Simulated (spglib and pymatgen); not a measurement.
**Rb₂NaScF₆ in Fm-3m**

Space group Fm-3m (No. 225); a = b = c = 8.7491 Å, α = β = γ = 90.00°

```json
[
 {"atom": "Rb", "site": "8c", "symmetry": "-43m", "x": "0.2500", "y": "0.2500", "z": "0.2500"},
 {"atom": "Na", "site": "4b", "symmetry": "m-3m", "x": "0.5000", "y": "0.5000", "z": "0.5000"},
 {"atom": "Sc", "site": "4a", "symmetry": "m-3m", "x": "0.0000", "y": "0.0000", "z": "0.0000"},
 {"atom": "F", "site": "24e", "symmetry": "4m.m", "x": "0.0000", "y": "0.0000", "z": "0.2332"}
]
```

List all atoms of the conventional cell.

40 atoms, in fractional coordinates:

| atom | x | y | z |
|---|---|---|---|
| Rb | 0.2500 | 0.2500 | 0.2500 |
| Rb | 0.2500 | 0.2500 | 0.7500 |
| Rb | 0.2500 | 0.7500 | 0.2500 |
| Rb | 0.2500 | 0.7500 | 0.7500 |
| Rb | 0.7500 | 0.2500 | 0.2500 |
| Rb | 0.7500 | 0.2500 | 0.7500 |
| Rb | 0.7500 | 0.7500 | 0.2500 |
| Rb | 0.7500 | 0.7500 | 0.7500 |
| Na | 0.0000 | 0.0000 | 0.5000 |
| Na | 0.0000 | 0.5000 | 0.0000 |
| Na | 0.5000 | 0.0000 | 0.0000 |
| Na | 0.5000 | 0.5000 | 0.5000 |
| Sc | 0.0000 | 0.0000 | 0.0000 |
| Sc | 0.0000 | 0.5000 | 0.5000 |
| Sc | 0.5000 | 0.0000 | 0.5000 |
| Sc | 0.5000 | 0.5000 | 0.0000 |
| F | 0.0000 | 0.0000 | 0.2332 |
| F | 0.0000 | 0.0000 | 0.7668 |
| F | 0.0000 | 0.2332 | 0.0000 |
| F | 0.0000 | 0.2668 | 0.5000 |
| F | 0.0000 | 0.5000 | 0.2668 |
| F | 0.0000 | 0.5000 | 0.7332 |
| F | 0.0000 | 0.7332 | 0.5000 |
| F | 0.0000 | 0.7668 | 0.0000 |
| F | 0.2332 | 0.0000 | 0.0000 |
| F | 0.2332 | 0.5000 | 0.5000 |
| F | 0.2668 | 0.0000 | 0.5000 |
| F | 0.2668 | 0.5000 | 0.0000 |
| F | 0.5000 | 0.0000 | 0.2668 |
| F | 0.5000 | 0.0000 | 0.7332 |
| F | 0.5000 | 0.2332 | 0.5000 |
| F | 0.5000 | 0.2668 | 0.0000 |
| F | 0.5000 | 0.5000 | 0.2332 |
| F | 0.5000 | 0.5000 | 0.7668 |
| F | 0.5000 | 0.7332 | 0.0000 |
| F | 0.5000 | 0.7668 | 0.5000 |
| F | 0.7332 | 0.0000 | 0.5000 |
| F | 0.7332 | 0.5000 | 0.0000 |
| F | 0.7668 | 0.0000 | 0.0000 |
| F | 0.7668 | 0.5000 | 0.5000 |

The structure is the DFT-relaxed one (GGA, GGA+U or r2SCAN) of Materials Project entry mp-1113669. Analysis: spglib and pymatgen, 0.01 Å.
